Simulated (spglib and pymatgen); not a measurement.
Space group R-3c, hexagonal axes (No. 167); a = 5.551 Å, b = 5.551 Å, c = 13.252 Å, α = 90.00°, β = 90.00°, γ = 120.00°

| atom | site | symmetry | x | y | z |
|---|---|---|---|---|---|
| La | 6a | 32 | 0.0000 | 0.0000 | 0.2500 |
| Cr | 6b | -3. | 0.0000 | 0.0000 | 0.0000 |
| O | 18e | .2 | 0.5662 | 0.5662 | 0.2500 |

In the conventional cell, repeated periodically, the La atom at (0.0000, 0.0000, 0.2500) of the first cell is removed; no atom relaxes.

Task: Give the symmetry of the changed crystal and its independent sites.

Result: Trigonal, point group 32 (order 6, from 12), Pearson symbol hP29. (No energy is implied.) Sites in one of the equivalent settings:

Space group P321 (No. 150); a = 5.5506 Å, b = 5.5506 Å, c = 13.2518 Å, α = 90.00°, β = 90.00°, γ = 120.00°

```tsv
atom	site	symmetry	x	y	z
La	2d	3..	0.3333	0.6667	0.1667
La	2d	3..	0.6667	0.3333	0.3333
Cr	2d	3..	0.6667	0.3333	0.0833
Cr	2c	3..	0.0000	0.0000	0.2500
O	6g	1	0.3333	0.2329	0.1667
O	3e	.2.	0.0000	0.4338	0.0000
La	1b	32.	0.0000	0.0000	0.5000
O	6g	1	0.1005	0.3333	0.3333
Cr	2d	3..	0.3333	0.6667	0.4167
O	3f	.2.	0.4338	0.4338	0.5000
```

The structure is the DFT-relaxed one (GGA, GGA+U or r2SCAN) of Materials Project entry mp-19357. By spglib and pymatgen, symprec 0.01 Å.
